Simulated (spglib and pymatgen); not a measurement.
**Pm3Ge in Pm-3m**

```cif
data_GePm3
_chemical_formula_sum 'Pm3 Ge1'
_space_group_name_H-M_alt 'Pm-3m'
_space_group_IT_number 221
_space_group_name_Hall '-P 4 2 3'
_cell_length_a 4.76112
_cell_length_b 4.76112
_cell_length_c 4.76112
_cell_angle_alpha 90.000
_cell_angle_beta 90.000
_cell_angle_gamma 90.000
loop_
_atom_site_label
_atom_site_type_symbol
_atom_site_symmetry_multiplicity
_atom_site_Wyckoff_symbol
_atom_site_fract_x
_atom_site_fract_y
_atom_site_fract_z
_atom_site_occupancy
Pm1 Pm 3 c 0.00000 0.50000 0.50000 1
Ge1 Ge 1 a 0.00000 0.00000 0.00000 1
```

Question: Decompose the zone-centre vibrations into irreducible representations and say which are IR or Raman active.

Answer: Point group m-3m, 4 atoms in the primitive cell, 12 modes. Γ = 3T1u + T2u. Acoustic: T1u. IR active: 2T1u. Raman active: none. Silent: T2u. (Labels as in phonopy's character tables, standard setting.)

Coordinates from mp-862731 of the Materials Project (computed, not measured). Worked out with spglib and pymatgen to 0.01 Å.
